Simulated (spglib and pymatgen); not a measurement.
Simulated powder pattern, Cu Kα, λ = 1.54184 Å (kinematic, ideal powder, no thermal factors, no anomalous dispersion; the 14 strongest lines at most, above 1 %, up to 2θ = 90°):

```
2θ (°)  I/Imax (%)
------  ----------
30.67           23
35.93          100
37.02           20
48.81           15
54.52           21
63.87          3.1
66.01           18
67.04           17
67.74           21
76.18          4.2
78.83          2.5
86.91          2.8
88.81          2.7
```

Pick the candidate that matches the pattern.
A) Hf2CN, R-3m, hexagonal axes (No. 166), a = b = 3.2354 Å, c = 15.8481 Å, α = β = 90.00°, γ = 120.00°
B) Hf4CN3, R-3m, hexagonal axes (No. 166), a = b = 3.2139 Å, c = 31.4781 Å, α = β = 90.00°, γ = 120.00°
C) Hf2PbC, P6₃/mmc (No. 194), a = b = 3.3660 Å, c = 14.5699 Å, α = β = 90.00°, γ = 120.00°
D) HfPbO3, Pm-3m (No. 221), a = b = c = 4.1555 Å, α = β = γ = 90.00°

C, Hf2PbC, P6₃/mmc (No. 194), a = b = 3.3660 Å, c = 14.5699 Å, α = β = 90.00°, γ = 120.00°

Other candidates: Hf2CN, DFT-relaxed, Materials Project mp-1223850; Hf4CN3, DFT-relaxed, Materials Project mp-1224384; HfPbO3, DFT-relaxed, Materials Project mp-22535.

Structure: Materials Project mp-1079076, relaxed with DFT. Analysis: spglib and pymatgen, 0.01 Å.
